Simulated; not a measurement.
Subject: the energy of the reaction as written. Reaction: 2 cell B → cell A. A negative value means that the right-hand side lies lower.

Cell A: a slab of composition Sn4S4, 8 atoms, rectangular cell of 3.96 × 4.53 Å (17.9 Å²), symmetry P2₁/m, 8.4 Å thick under 16 Å of vacuum, in-plane vectors held at the given values, so it may be strained; planes from bottom to top: SnS × 4; a model cell; spin state with PBE: run without spin, k-point mesh 8×7×1.
```yaml
crystal:
  lattice:
    - [3.95686, 0.00000, 0.00000]
    - [0.00000, 4.53281, 0.00000]
    - [0.00000, 0.00000, 24.62080]
  atoms:
    - { symbol: Sn, position: [0.25000, 0.37083, 0.32968] }
    - { symbol: Sn, position: [0.75000, 0.86898, 0.44832] }
    - { symbol: S, position: [0.75000, 0.98122, 0.34331] }
    - { symbol: S, position: [0.25000, 0.48095, 0.43443] }
    - { symbol: Sn, position: [0.75000, 0.62917, 0.67032] }
    - { symbol: Sn, position: [0.25000, 0.13102, 0.55168] }
    - { symbol: S, position: [0.25000, 0.01878, 0.65669] }
    - { symbol: S, position: [0.75000, 0.51905, 0.56557] }
```

Cell B: a sheet of composition Sn2S2, 4 atoms, rectangular cell of 4.04 × 4.39 Å (17.8 Å²), symmetry Pmn2₁, 2.9 Å thick under 16 Å of vacuum, in-plane vectors relaxed; planes from bottom to top: SnS × 2; a model cell; spin state with PBE: run without spin, k-point mesh 10×8×1.
```xyz
4
Lattice="4.0436 0.0000 0.0000 0.0000 4.3913 0.0000 0.0000 0.0000 18.8669" Properties=species:S:1:pos:R:3 pbc="T T T"
Sn     3.0327     3.8977    10.9081
Sn     1.0109     1.7020     7.9588
S      1.0109     2.1386    10.5172
S      3.0327    -0.0571     8.3497
```

Computed with an electronic-structure code (plane waves, PAW), its PAW set soft_1, cutoff 420 eV, 500 eV for r2SCAN. The structures are at rest with PBE+D3(BJ), within the held lattices; other levels are single points on them. HSE06 runs on coarser k-point meshes, mended by the PBE difference between the two meshes. Neutral cells; Fermi-Dirac smearing of at most 0.05 eV in the solids, energies taken to zero width. The lattices are those relaxed with PBE+D3(BJ) or held as stated, so at other levels the solids can be strained, which adds to the spread. A dispersion term (D3(BJ), or D4 for r2SCAN) was computed beside these levels and is taken off wherever the name lacks it. Static lattices, no vibrational contributions. The structures are the rest points that the relaxations reached, not proven lowest. Spin-orbit coupling is left out. No correction for cell size. Cell A has symmetry P2₁/m and got no random move, so less symmetric positions, which may lie lower, weren't tried. Cell B has symmetry Pmn2₁ and got no random move, so less symmetric positions, which may lie lower, weren't tried.

**Question.** Estimate the value that r2SCAN+D4 returns for this input.

**Answer.** -0.44 eV, for 2 cell B → cell A.

**Question.** List the value at the remaining levels and say how far they part.

**Answer.** 
```csv
Functional,value (eV),less r2SCAN+D4
PBE,-0.15,0.29
PBE+D3(BJ),-0.57,-0.13
r2SCAN,-0.26,0.18
HSE06,-0.17,0.27
```

The levels span 0.42 eV, from PBE+D3(BJ) (-0.57) to PBE (-0.15).

The program is a code for electronic structure.
